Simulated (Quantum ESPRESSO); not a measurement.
## Habitual settings against a tight run: Zr3Hg (P1, 8 atoms in the cell)

Self-consistent single point.

```yaml
crystal:
  lattice:
    - [5.59122, 0.00000, 0.00000]
    - [0.00000, 5.59122, 0.00000]
    - [0.00000, 0.00000, 5.59122]
  atoms:
    - { symbol: Zr, position: [0.49513, 0.25158, 0.99734] }
    - { symbol: Zr, position: [0.50222, 0.74698, 0.99588] }
    - { symbol: Zr, position: [0.25396, 0.99907, 0.50723] }
    - { symbol: Zr, position: [0.75232, 0.00589, 0.50130] }
    - { symbol: Zr, position: [0.00192, 0.50741, 0.25475] }
    - { symbol: Zr, position: [0.99535, 0.49683, 0.74867] }
    - { symbol: Hg, position: [0.50269, 0.49704, 0.50028] }
    - { symbol: Hg, position: [0.99641, 0.99521, 0.99454] }
```

Method of the run: LDA (PZ), GBRV 1.5 ultrasoft (LDA) pseudopotentials (plane waves; Quantum ESPRESSO).

Base settings: ecutwfc = 40 Ry; ecutrho = 320 Ry; occupations = smearing; smearing = cold; degauss = 0.0147 Ry; potentials = {Zr: zr_lda_v1.uspp.F.UPF, Hg: hg_lda_v1.uspp.F.UPF}; K_POINTS = automatic 3 3 3 0 0 0; conv_thr = 1e-10 Ry.

Tight run (finer mesh or higher cutoff; not a proven limit): ecutwfc: 40 Ry → 56 Ry; ecutrho: 320 Ry → 448 Ry; conv_thr: 1e-10 Ry → 7.3e-11 Ry; K_POINTS: automatic 3 3 3 0 0 0 → automatic 5 5 5 0 0 0. It gave Fermi level (on the code's own zero) 14.12 eV; pressure -7.38 GPa; largest force (vector length) 0.428 eV/Å.

Quick runs, as changes from the base:
- A: the base itself
- B: ecutwfc: 40 Ry → 28 Ry; ecutrho: 320 Ry → 224 Ry; degauss: 0.0147 Ry → 0.036749 Ry; conv_thr: 1e-10 Ry → 7.3e-06 Ry; K_POINTS: automatic 3 3 3 0 0 0 → automatic 4 4 4 0 0 0
- C: conv_thr: 1e-10 Ry → 7.3e-06 Ry; K_POINTS: automatic 3 3 3 0 0 0 → automatic 4 4 4 0 0 0
- D: ecutwfc: 40 Ry → 24 Ry; ecutrho: 320 Ry → 192 Ry; smearing: cold → mp; K_POINTS: automatic 3 3 3 0 0 0 → automatic 1 1 1 0 0 0
- E: ecutwfc: 40 Ry → 20 Ry; ecutrho: 320 Ry → 160 Ry; smearing: cold → mp; degauss: 0.0147 Ry → 0.036749 Ry; conv_thr: 1e-10 Ry → 7.3e-05 Ry; K_POINTS: automatic 3 3 3 0 0 0 → automatic 2 2 2 0 0 0

Energies are extrapolated to zero smearing width, which holds to low order in the width alone (under cold and Methfessel-Paxton smearing the free energy itself is taken).

Dashes: pressure of B, C, E, not trusted under this conv_thr with d or f elements; time of D, E, under 30 s.

The count of work is k-points × plane waves × bands × iterations; it is no time. Core times come from one kind of shared machine and are given to one figure; runs under 30 s give none.

The starting cell comes from a database of computed structures (which also holds hypothetical and non-ambient phases and stackings), without a prior relaxation at this level. Its atoms were displaced at random from the sites of space group no. 223. In the base run, with a pressure of about -7 GPa the cell is away from its equilibrium volume at this level. Without a gap this mesh is coarse (it stands for a supercell whose shortest vector is 17 Å).

```
run  energy less tight (meV/atom)  pressure less tight (GPa)  largest miss in a force vector (eV/Å)  count of work / tight  core time / tight (rough)
---  ----------------------------  -------------------------  -------------------------------------  ---------------------  -------------------------
A                            19.3                       0.44                                  0.030                   0.15                        0.2
B                            23.0                          –                                  0.065                   0.12                        0.1
C                            10.8                          –                                  0.054                   0.20                        0.2
D                          -655.7                      -6.50                                  0.437                 0.0051                          –
E                           104.8                          –                                  0.160                  0.013                          –
```

Among the runs at the tight run's level, the energy misses run from 10.8 to 655.7 meV/atom.

Left out of this page: 1 run of the series outside the window shown, repeating another row's setting, or not comparable.
